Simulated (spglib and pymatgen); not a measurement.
## HfMnGe in P-62m

Space group P-62m (No. 189); a = 6.7438 Å, b = 6.7438 Å, c = 3.7691 Å, α = 90.00°, β = 90.00°, γ = 120.00°

| atom | site | symmetry | x | y | z |
|---|---|---|---|---|---|
| Hf | 3g | m2m | 0.5874 | 0.5874 | 0.5000 |
| Mn | 3f | m2m | 0.2479 | 0.2479 | 0.0000 |
| Ge | 2c | -6.. | 0.3333 | 0.6667 | 0.0000 |
| Ge | 1b | -62m | 0.0000 | 0.0000 | 0.5000 |

Task: What layers does a cut along (110) meet, and what is the surface unit cell?

Result: Surface mesh 3.769 Å × 11.681 Å, angle 90.0°, area 44.03 Å². The stacking repeats (up to a lateral shift) every 3.372 Å. Layers (atoms within 0.1 Å grouped), per mesh:

| layer | height (Å) | atoms | gap to next (Å) |
|---|---|---|---|
| 1 | 0.00 | Mn2 | 0.84 |
| 2 | 0.84 | Ge3 | 0.59 |
| 3 | 1.43 | Hf | 0.80 |
| 4 | 2.23 | Hf2 | 0.28 |
| 5 | 2.51 | Mn | 0.86 |

Structure: Materials Project mp-1080769, relaxed with DFT. Worked out with spglib and pymatgen to 0.01 Å.
